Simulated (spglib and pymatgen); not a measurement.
The cell below is in an arbitrary setting: basis, origin, orientation and order of atoms are not standard.

```cif
data_Co6Ta7
_chemical_formula_sum 'Co6 Ta7'
_space_group_name_H-M_alt 'P 1'
_space_group_IT_number 1
_cell_length_a 4.95216
_cell_length_b 4.95217
_cell_length_c 10.43186
_cell_angle_alpha 90.000
_cell_angle_beta 61.659
_cell_angle_gamma 120.000
loop_
_space_group_symop_operation_xyz
  'x, y, z'
loop_
_atom_site_label
_atom_site_type_symbol
_atom_site_fract_x
_atom_site_fract_y
_atom_site_fract_z
_atom_site_occupancy
Co1 Co 0.49296 0.47485 0.99995 1
Co2 Co 0.79576 0.12625 0.53453 1
Co3 Co 0.00464 0.98653 0.99995 1
Co4 Co 0.28408 0.61457 0.53453 1
Co5 Co 0.00464 0.47485 0.99995 1
Co6 Co 0.28408 0.12625 0.53453 1
Ta1 Ta 0.52715 0.49194 0.73015 1
Ta2 Ta 0.81169 0.13422 0.26674 1
Ta3 Ta 0.94779 0.70226 0.41467 1
Ta4 Ta 0.34093 0.89884 0.11981 1
Ta5 Ta 0.47703 0.46688 0.26774 1
Ta6 Ta 0.14436 0.80055 0.76724 1
Ta7 Ta 0.76157 0.10916 0.80433 1
```

Question: Find the space group, the conventional cell and the occupied Wyckoff positions.

Answer: Trigonal, point group -3m, Pearson symbol hR13; the primitive cell holds 13 atoms. Sites, in one of the equivalent choices of origin:

Space group R-3m, hexagonal axes (No. 166); a = b = 4.9522 Å, c = 26.1749 Å, α = β = 90.00°, γ = 120.00°

```tsv
atom	site	symmetry	x	y	z
Ta	3a	-3m	0.0000	0.0000	0.0000
Ta	6c	3m	0.0000	0.0000	0.1668
Ta	6c	3m	0.0000	0.0000	0.3457
Ta	6c	3m	0.0000	0.0000	0.4509
Co	18h	.m	0.3411	0.1706	0.0776
```

Structure: Materials Project mp-1104548, relaxed with DFT. (spglib and pymatgen; tolerance 0.01 Å.)
